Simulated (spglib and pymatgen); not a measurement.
LaPRh: one structure

The cell below is in an arbitrary setting: basis, origin, orientation and order of atoms are not standard.

```
LaPRh
1.0
    2.06984     2.06984     7.18337
   -2.06984    -2.06984     7.18337
    4.13967     0.00000     0.00000
La P Rh
2 2 2
Cartesian
  3.88200   0.91630   4.39831
 -0.25768  -1.15354   7.98999
  1.81216  -1.15354   5.54492
  1.81216   0.91630   9.13660
  1.81216   0.91630   6.73836
  3.88200   0.91630  10.33005
```

**Question.** Reduce this cell to its standard setting and name the space group.

**Answer.** Tetragonal, point group 4mm, Pearson symbol tI12; the primitive cell holds 6 atoms. Sites, in one of the equivalent choices of origin:

Space group I4₁md (No. 109); a = b = 4.140 Å, c = 14.367 Å, α = β = γ = 90.00°

| atom | site | symmetry | x | y | z |
|---|---|---|---|---|---|
| La | 4a | 2mm. | 0.0000 | 0.0000 | 0.2548 |
| P | 4a | 2mm. | 0.0000 | 0.0000 | 0.8346 |
| Rh | 4a | 2mm. | 0.0000 | 0.0000 | 0.6677 |

Structure: Materials Project mp-1070925, relaxed with DFT. Analysis: spglib and pymatgen, 0.01 Å.
